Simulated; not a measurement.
A run for the program: R-RI-MP2/cc-pVQZ on C4H8 (SMILES C=CCC), a point of a torsion scan. Files ending in .json are basis or fitting sets from the Basis Set Exchange.

Input for the program:
```yaml
crystal:
  periodic: [false, false, false]
  atoms:
    - {symbol: C, position_ang: [0.22250124, 1.19756537, -1.57285111]}
    - {symbol: C, position_ang: [0.66972389, 0.53150918, -0.52475382]}
    - {symbol: C, position_ang: [-0.10191480, 0.26497188, 0.73645527]}
    - {symbol: C, position_ang: [-1.57058561, -0.07814613, 0.50037935]}
    - {symbol: H, position_ang: [-0.77640452, 1.59673248, -1.62052407]}
    - {symbol: H, position_ang: [0.83823923, 1.36601715, -2.44008448]}
    - {symbol: H, position_ang: [1.68726204, 0.16111306, -0.52826697]}
    - {symbol: H, position_ang: [0.37313736, -0.56076202, 1.27129793]}
    - {symbol: H, position_ang: [-0.03641349, 1.14705704, 1.38172170]}
    - {symbol: H, position_ang: [-2.04792957, -0.34678349, 1.44028383]}
    - {symbol: H, position_ang: [-1.65582180, -0.91848083, -0.18476269]}
    - {symbol: H, position_ang: [-2.10724356, 0.76666080, 0.07759789]}
basis:
  gaussian:
    orbitals: cc-pVQZ
    fitting: {mean_field: def2-universal-JKFIT, correlation: cc-pVQZ-RIFIT.json}
magnetization: {spin_polarized: false}
correlation: {method: mp2, electrons: outside_noble_gas}
scf: {lower_state_search: off}
```

Question: Give the final energy of this run.

Answer: -156.8961 hartree.

Question: How many basis functions does it have, and what does it roughly cost on one machine?

Answer: 460 functions; about 13 core-seconds (a rough figure).
